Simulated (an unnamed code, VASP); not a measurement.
# AlSe: VASP beside the unnamed code

Aim: how closely do two programs agree when they are given the same cell, functional and k mesh? The structure shown is the start of the unnamed-code relaxation below; VASP solves that cell, so the two are compared at the walk's first step.

Program: the unnamed code. Level of theory: plane waves, with VASP 6.6.1 beside it; PBE. Results are calculated unless marked as measured.

**1. Starting point**

The cell holds 4 atoms: 2 Se and 2 Al. Cell: a = 6.457 Å, b = 3.728 Å, c = 33.316 Å, α = 90.0°, β = 90.0°, γ = 30.0°. Vacuum lies along c. The height across the vacuum is the one that the program set for its solve, not the one typed.

**2. The unnamed code: relaxation, PBE**

The unnamed code runs on its default PAW (the set named soft_2) files.

The two programs are compared at the cell with which this relaxation starts, whose forces are those of its first step.

File input.yaml:

```yaml
crystal:
  lattice:
    - [6.45722998, 0.0, 0.0]
    - [3.22861499, 1.86404174, 0.0]
    - [0.0, 0.0, 20.7757]
  atoms:
    - { symbol: Se, position: [0.0, 0.0, 0.38549268] }
    - { symbol: Se, position: [0.0, 0.0, 0.61450732] }
    - { symbol: Al, position: [0.66666667, 0.0, 0.44427311] }
    - { symbol: Al, position: [0.66666667, 0.0, 0.55572689] }
  periodic: [true, true, false]
kpoints:
  mp_grid: { grid: [14, 14, 1] }
scf:
  occupations: { method: fermi_dirac, width: 0.05 }
hamiltonian:
  xc: pbe
  pseudopotentials: { kind: paw }
output:
  forces: true
  stress: true
relax:
  f_tol: 0.02
  max_steps: 50
  cell: {}
```

Command:

```console
> dft run input.yaml --threads 4 --pin off --max-ram 8192MiB --backend cpu --events-out ev --progress --plain --runs-dir out
```

Numbers of over 12 decimals in the logs are rounded to 6 here.

Log:

```text
Warning: crystal.periodic: the lattice vector that does not repeat stood 0.000° off the slab's normal, 20.776 Å along it as the deck builds it. The run solves the slab on a vector along the normal, 33.316 Å long, with every atom where it was (on the deck's vector they left 16.02 Å outside them, and the widest stretch free of ions among them is 2.32 Å). A fractional position that the run reports is one of the run's ce [...]
[...]
SCF iter   2: F=—  HF=-12016.035383 eV  |F-HF|=—  |Δ(HF+E_count)|=   1.14e-3  Δρ=5.65e-4  dr2=2.69e-3  ethr=2.60e-5  ⟨swp⟩=2.5  Hψ=802  notcnv=0
SCF iter   3: F=—  HF=-12016.034981 eV  |F-HF|=—  |Δ(HF+E_count)|=   4.02e-4  Δρ=3.52e-4  dr2=4.45e-4  ethr=7.08e-6  ⟨swp⟩=2.9  Hψ=856  notcnv=0
SCF iter   4: F=—  HF=-12016.034993 eV  |F-HF|=—  |Δ(HF+E_count)|=   1.18e-5  Δρ=1.23e-4  dr2=4.43e-5  ethr=1.17e-6  ⟨swp⟩=2.5  Hψ=793  notcnv=0
SCF iter   5: F=—  HF=-12016.035015 eV  |F-HF|=—  |Δ(HF+E_count)|=   2.19e-5  Δρ=2.42e-5  dr2=2.86e-6  ethr=1.17e-7  ⟨swp⟩=2.0  Hψ=1056  notcnv=0
SCF iter   6: F=-12016.035016 eV  HF=-12016.035016 eV  |F-HF|=5.54e-8  |Δ(HF+E_count)|=   3.82e-7  Δρ=4.64e-6  dr2=1.37e-7  ethr=1.05e-9  ⟨swp⟩=6.8  Hψ=2482  notcnv=0
SCF 3 converged in 6 iterations: F = -12016.035016 eV  dr2 = 1.37e-7
relax step   3: F+E_penalty+E_count = -12016.03501556 eV  Δ(F+E_penalty+E_count) = -2.003e-2 eV  max|allowed force component| = 1.840e-1 eV/Å  Δτ_max = 0.0504 Å  P = -0.086 N/m  Ω = 411.275 Å³  energy of the carried Pulay correction = -3.478e-4 eV  fix = [c, alpha, beta]  reactions: c -0.000 N/m  (6 SCF iters, dr2 threshold 4.00e-7 eV, accepted)
[...]
relax step   4: F+E_penalty+E_count = -12016.03651759 eV  Δ(F+E_penalty+E_count) = -1.502e-3 eV  max|allowed force component| = 9.194e-2 eV/Å  Δτ_max = 0.0180 Å  P = -0.022 N/m  Ω = 411.910 Å³  energy of the carried Pulay correction = -3.690e-4 eV  fix = [c, alpha, beta]  reactions: c -0.000 N/m  (5 SCF iters, dr2 threshold 4.00e-7 eV, accepted)
[...]
relax step   5: F+E_penalty+E_count = -12016.03706959 eV  Δ(F+E_penalty+E_count) = -5.520e-4 eV  max|allowed force component| = 1.701e-3 eV/Å  Δτ_max = 0.0052 Å  P = -0.025 N/m  Ω = 411.252 Å³  energy of the carried Pulay correction = -3.470e-4 eV  fix = [c, alpha, beta]  reactions: c -0.000 N/m  (4 SCF iters, dr2 threshold 4.00e-7 eV, accepted)
[...]
relax step   6: F+E_penalty+E_count = -12016.03745985 eV  Δ(F+E_penalty+E_count) = -3.903e-4 eV  max|allowed force component| = 1.571e-3 eV/Å  Δτ_max = 0.0000 Å  P = -0.020 N/m  Ω = 411.252 Å³  fix = [c, alpha, beta]  reactions: c -0.000 N/m  stress off target by 1.96e-2 N/m on what of the cell is left free  SCF on the basis re-selected at this cell (its energy is not comparable with the rows above)  (8 SCF iters)
basis re-selected at this cell: Δ(F+E_penalty+E_count) = -3.903e-4 eV, ΔP = +0.005 N/m vs the last step (what re-selecting the basis moved, of the pressure what is left beyond the Pulay correction that the steps carried, after the strain that the cell walked since its last selection, with what the two solves' SCF thresholds leave and, on support functions, any second-order correction that the steps lacked; it is no measure of the basis error at this ecutwfc). The dense FFT grid was sized anew with the basis: this SCF ran on 45×27×225 points, the steps before it on 45×25×225, so part of this shift can come from that change (see relax.cell in the input reference). [rest of the remark cut]
SCF converged after 8 iterations
Free energy (F): -12016.037460 eV
Harris-Foulkes:  -12016.037460 eV  (|F-HF|=6.86e-9)
Internal energy: -12016.037460 eV  (E = F + TS)
E sigma→0 (E₀):  -12016.037460 eV
Fermi energy:    -4.783611 eV
--- Per-component energies (eV) ---
  E_band       = -1243.007423
  E_kinetic    = 281.249027
  E_local      = -65357.892435  (includes V_loc(G=0)·N_el)
  E_nonlocal   = -1171.269924
  E_hartree    = 32413.168445
  E_xc         = -286.984257
  E_vxc        = -252.973857  (∫ρ·V_xc dr)
  E_paw        = -4756.774571  (= ΣΔE_a)
  E_vpaw       = 431.544147  (= ΣTr[D̂ρ^β])
  E_aug_tail   = -0.001193  (compensation charges beyond the density's cutoff)
  E_ewald      = 26862.467449
  E_smearing   = -0.000000  (= −TS)
  E_closure    = 0.000000  (closes the sum)
  Σ components = -12016.037460   (vs F -12016.037460, Δ=0.00e0)
--- Forces (eV/Å), atoms counted from 1 ---
  atom   1  Se     0.00000000     0.00000000     0.00137255
  atom   2  Se     0.00000000     0.00000000    -0.00137255
  atom   3  Al     0.00000000    -0.00000000    -0.00157105
  atom   4  Al     0.00000000    -0.00000000     0.00157105
  max |Σ_I F_I| component: 1.47e-17 eV/Å
--- 2D stress c σ (N/m, compression-positive) ---
       -0.019645       0.000000       0.000000
        0.000000      -0.019645       0.000000
        0.000000       0.000000      -0.000000
  P = ½ c Tr σ = -0.0196 N/m
--- Relaxed structure (5 steps of the walk, 5 accepted, 1 SCFs on fresh bases) ---
  F+E_penalty+E_count = -12016.03745985 eV   max|allowed force component| = 1.571e-3 eV/Å   (the final SCF, on the basis selected at the relaxed cell)
  cell:  # Å, volume = 411.2516 Å³
    - [6.539183, -3.171594393712672e-16, 0]
    - [3.269591, 1.887699, 0]
    - [0, 0, 33.315879]
  atoms:
    - { symbol: Se, position: [-3.677872204030756e-17, 0, 0.237997] }
    - { symbol: Se, position: [-3.723614640589965e-17, 0, 0.385601] }
    - { symbol: Al, position: [0.666667, 0, 0.272979] }
    - { symbol: Al, position: [0.666667, 0, 0.350619] }
```

It took 16 s on 4 threads of Intel Xeon 6975P-C (Granite Rapids), shared host; peak memory 0.81 GiB.

The column dr2 measures how far the density is from self-consistency, as an energy; F and HF (Harris–Foulkes) agree once it is small.

**3. VASP: single point, PBE, start cell**

The same cell, functional, mesh and smearing now go to VASP, with its own data sets.

Lines of VASP's logs that name or quote its potential files are left out.

File INCAR:

```
SYSTEM = AlSe
PREC = Accurate
ENCUT = 400
EDIFF = 1E-06
NELM = 120
ISMEAR = -1
SIGMA = 0.05
LREAL = .FALSE.
ALGO = Normal
GGA = PE
NBANDS = 15
LORBIT = 11
LWAVE = .FALSE.
LCHARG = .FALSE.
ISIF = 2
LDIPOL = .TRUE.
IDIPOL = 3
DIPOL = 0.5 0.5 0.312
LVHAR = .TRUE.
LASPH = .TRUE.
GGA_COMPAT = .FALSE.
EFERMI = MIDGAP
NELMDL = -8
KPAR = 2
```

File POSCAR:

```
AlSe
1.0
    6.4572300000      0.0000000000      0.0000000000
    3.2286150000      1.8640420000      0.0000000000
    0.0000000000      0.0000000000     33.3158790000
Se Al
2 2
Direct
    0.0000000000      0.0000000000      0.2403922766
    0.0000000000      0.0000000000      0.3832052578
    0.6666666667      0.0000000000      0.2770476204
    0.6666666667      0.0000000000      0.3465499139
```

File KPOINTS:

```
Automatic mesh
0
Gamma
14 14 1
0 0 0
```

PAW data sets: Se and Al (PBE family, release 64).

Command:

```console
> mpirun -np 2 vasp_std
```

Log:

```text
[banner, memory and clock lines left out]
running    2 mpi-ranks, on    1 nodes
 distrk:  each k-point on    1 cores,    2 groups
 distr:  one band on    1 cores,    1 groups

 POSCAR found type information on POSCAR SeAl
 POSCAR found :  2 types and       4 ions
 LDA part: xc-table for (Slater+PW92), standard interpolation
 POSCAR, INCAR and KPOINTS ok, starting setup
 FFT: planning ... GRIDC
 FFT: planning ... GRID_SOFT
 FFT: planning ... GRID
 WAVECAR not read
 entering main loop
       N       E                     dE             d eps       ncg     rms          rms(c)
DAV:   1     0.113630908583E+03    0.11363E+03   -0.45900E+03   720   0.653E+02
DAV:   2    -0.181829332209E+01   -0.11545E+03   -0.10740E+03  1136   0.132E+02
DAV:   3    -0.169282659545E+02   -0.15110E+02   -0.14944E+02   959   0.571E+01
DAV:   4    -0.173815306800E+02   -0.45326E+00   -0.45239E+00   937   0.124E+01
DAV:   5    -0.173922625770E+02   -0.10732E-01   -0.10731E-01  1033   0.191E+00
DAV:   6    -0.173927135047E+02   -0.45093E-03   -0.45092E-03  1116   0.378E-01
DAV:   7    -0.173927228772E+02   -0.93725E-05   -0.93725E-05  1064   0.435E-02
DAV:   8    -0.173927231113E+02   -0.23406E-06   -0.23406E-06   866   0.674E-03    0.552E+00
DAV:   9    -0.171503712983E+02    0.24235E+00   -0.27378E-01   965   0.240E+00    0.335E+00
DAV:  10    -0.170692549506E+02    0.81116E-01   -0.31746E-01   965   0.270E+00    0.485E-01
DAV:  11    -0.170684282036E+02    0.82675E-03   -0.18104E-02   986   0.773E-01    0.227E-01
DAV:  12    -0.170679896030E+02    0.43860E-03   -0.10461E-03  1052   0.201E-01    0.862E-02
DAV:  13    -0.170678096064E+02    0.18000E-03   -0.36291E-04   965   0.988E-02    0.474E-02
DAV:  14    -0.170676252334E+02    0.18437E-03   -0.34445E-04  1000   0.865E-02    0.297E-02
DAV:  15    -0.170677327007E+02   -0.10747E-03   -0.76589E-05   860   0.370E-02    0.150E-02
DAV:  16    -0.170679751961E+02   -0.24250E-03   -0.52662E-05   825   0.298E-02    0.106E-02
DAV:  17    -0.170680887593E+02   -0.11356E-03   -0.71110E-06   951   0.111E-02    0.571E-03
DAV:  18    -0.170681394342E+02   -0.50675E-04   -0.14063E-06   867   0.459E-03    0.126E-03
DAV:  19    -0.170681886330E+02   -0.49199E-04   -0.12612E-06   791   0.325E-03    0.839E-04
DAV:  20    -0.170681974244E+02   -0.87914E-05   -0.18420E-07   801   0.150E-03    0.753E-04
DAV:  21    -0.170682059061E+02   -0.84817E-05   -0.28110E-07   668   0.152E-03    0.212E-04
DAV:  22    -0.170682071875E+02   -0.12814E-05   -0.27416E-08   773   0.627E-04    0.927E-05
DAV:  23    -0.170682088642E+02   -0.16767E-05   -0.51051E-08   591   0.542E-04    0.969E-05
DAV:  24    -0.170682092104E+02   -0.34619E-06   -0.66911E-09   731   0.271E-04
   1 F= -.17068209E+02 E0= -.17068209E+02  d E =-.156897E-08
```

Parts of OUTCAR (step 3):

```text
ion  position               nearest neighbor table
   1  0.000  0.000  0.240-   3 2.47   3 2.47   3 2.47
   2  0.000  0.000  0.383-   4 2.47   4 2.47   4 2.47
   3  0.667  0.000  0.277-   4 2.32   1 2.47   1 2.47   1 2.47
   4  0.667  0.000  0.347-   3 2.32   2 2.47   2 2.47   2 2.47

  LATTYP: Found a hexagonal cell.
 ALAT       =     3.7280836090
 C/A-ratio  =     8.9364624010

 Subroutine GETGRP returns: Found 12 space group operations
 (whereof  6 operations were pure point group operations)

The static configuration has the point symmetry C_3v.
 The point group associated with its full space group is D_3h.

 Found     24 irreducible k-points:

   k-points           NKPTS =     24   k-points in BZ     NKDIM =     24   number of bands    NBANDS=     15

   dimension x,y,z NGX =    42 NGY =   24 NGZ =  224
   dimension x,y,z NGXF=    84 NGYF=   48 NGZF=  448

   ENCUT  =  400.0 eV  29.40 Ry    5.42 a.u.  10.53  6.08 54.33*2*pi/ulx,y,z

   NELECT =      18.0000    total number of electrons

 k-points in reciprocal lattice and weights: Automatic mesh
   0.00000000  0.00000000  0.00000000       0.005
   0.07142857 -0.00000000  0.00000000       0.031
   0.14285714  0.00000000  0.00000000       0.031
   0.21428571  0.00000000  0.00000000       0.031
   0.28571429  0.00000000  0.00000000       0.031
   0.35714286  0.00000000  0.00000000       0.031
   0.42857143  0.00000000  0.00000000       0.031
   0.50000000  0.00000000  0.00000000       0.015
   0.00000000  0.07142857  0.00000000       0.031
[...]
0.00000000  0.28571429  0.00000000       0.031
  -0.07142857  0.28571429  0.00000000       0.031

 dipolmoment           0.000000      0.000000      0.000004 electrons x Angstroem

 average (electrostatic) potential at core
       1 -61.0963       2 -61.0963       3 -83.4013       4 -83.4013

 E-fermi :  -2.8810

 k-point     1 :       0.0000    0.0000    0.0000
  band No.  band energies     occupation
    ...
      5      -4.2886      2.00000
      6      -4.2886      2.00000
      7      -4.1846      2.00000
      8      -4.1846      2.00000
      9      -4.0168      2.00000
     10      -0.5392      0.00000
     11       0.0911      0.00000
     12       1.1486      0.00000
     13       1.1486      0.00000
     14       1.6939      0.00000
    ...

 k-point     2 :       0.0714   -0.0000    0.0000
  band No.  band energies     occupation
    ...
      5      -4.7088      2.00000
      6      -4.5616      2.00000
      7      -4.3686      2.00000
      8      -4.2567      2.00000
      9      -3.9303      2.00000
     10      -0.1967      0.00000
     11       0.3880      0.00000
     12       0.8644      0.00000
     13       1.2225      0.00000
     14       1.7602      0.00000
    ...

 k-point     3 :       0.1429    0.0000    0.0000
  band No.  band energies     occupation
    ...
      5      -5.5055      2.00000
      6      -5.3298      2.00000
      7      -4.5756      2.00000
      8      -4.4453      2.00000
      9      -3.8835      2.00000
     10       0.0008      0.00000
     11       0.3742      0.00000
     12       1.3083      0.00000
     13       1.3597      0.00000
     14       1.8368      0.00000
    ...

  Total        0.6099589      0.6099590      5.0539131     -0.0000000      0.0000000      0.0000000
  in kB        2.4370133      2.4370140     20.1922693     -0.0000000      0.0000000      0.0000000
  external PRESSURE =       8.3554322 kB  Pullay stress =       0.0000000 kB

  energy-cutoff  :      400.00
  volume of cell :      401.01
      direct lattice vectors                 reciprocal lattice vectors
     6.457230000  0.000000000  0.000000000     0.154865167 -0.268234299  0.000000000
     3.228615000  1.864042000  0.000000000     0.000000000  0.536468599  0.000000000
     0.000000000  0.000000000 33.315879000     0.000000000  0.000000000  0.030015717

 POSITION                                       TOTAL-FORCE (eV/Angst)
 -----------------------------------------------------------------------------------
      0.00000      0.00000      8.00888         0.000000      0.000000      0.217061
      0.00000      0.00000     12.76682         0.000000     -0.000000     -0.217061
      4.30482      0.00000      9.23008        -0.000000      0.000000     -2.637391
      4.30482      0.00000     11.54561        -0.000000      0.000000      2.637391
 -----------------------------------------------------------------------------------
    total drift:                                0.000028      0.000003     -0.000010

  FREE ENERGIE OF THE ION-ELECTRON SYSTEM (eV)
  ---------------------------------------------------
  free  energy   TOTEN  =       -17.0682092104 eV

  energy  without entropy=      -17.0682092088  energy(sigma->0) =      -17.06820921

 vacuum level on the upper side and lower side of the slab         2.149         2.149

 total charge
# of ion       s       p       d       tot
------------------------------------------
    1        1.460   2.407   0.028   3.895
    2        1.460   2.407   0.028   3.895
    3        0.429   0.376   0.000   0.805
    4        0.429   0.376   0.000   0.805
--------------------------------------------------
tot          3.778   5.567   0.056   9.400

[... 3 further parts left out ...]
```

**4. Comparison**

Known differences besides the potentials themselves: the unnamed code cuts the interaction across the vacuum, VASP repeats the sheet with a dipole correction (LDIPOL); the data sets hold 38 valence electrons in the unnamed code (on its default PAW (the set named soft_2) files) and 18 in VASP; the unnamed code takes its cutoff from its data sets, VASP runs at 400 eV. Total energies have different zeros and are not compared.

Forces (eV/Å; atoms numbered as in POSCAR):

```
atom       unnamed x, y, z          VASP x, y, z
 Se1   0.000, 0.000, 0.225   0.000, 0.000, 0.217
 Se2  0.000, 0.000, -0.225  0.000, 0.000, -0.217
 Al3  0.000, 0.000, -2.643  0.000, 0.000, -2.637
 Al4   0.000, 0.000, 2.643   0.000, 0.000, 2.637
```

The forces differ by 3.8 meV/Å r.m.s., which is 0.4 % of the r.m.s. force of 1.080 eV/Å (both taken over all components). Where the cell holds vacuum, a pressure given here is an average over it and none of the material.

**5. Summary of results**

| Quantity | Value |
| --- | --- |
| r.m.s. force difference (single point, PBE, start cell) | 0.35 % of the r.m.s. force |

**Reading.** The r.m.s. force difference is 0.35 % of the r.m.s. force (single point, PBE, start cell), within the 3 % picked in this series as the mark of a large difference. The data sets hold unlike numbers of valence electrons (38 in the unnamed code and 18 in VASP), so part of the differences may come from the potentials. How closely two codes agree says nothing of how well the functional describes the real material.

[Lines on the potential files, build, host, timing and source positions are cut from VASP's logs without a mark.]

[Logs are printed without paths, hosts, clocks, repeated set-up lines and the standing remarks that a program may print on its own settings, such as how far it seeks lower states.]

[Hosts, paths, dates, database ids (printed as entryN), source tags and the programs' standing remarks are cut or masked in the printed files.]

[VASP runs that did not converge can be left out without a line of their own.]
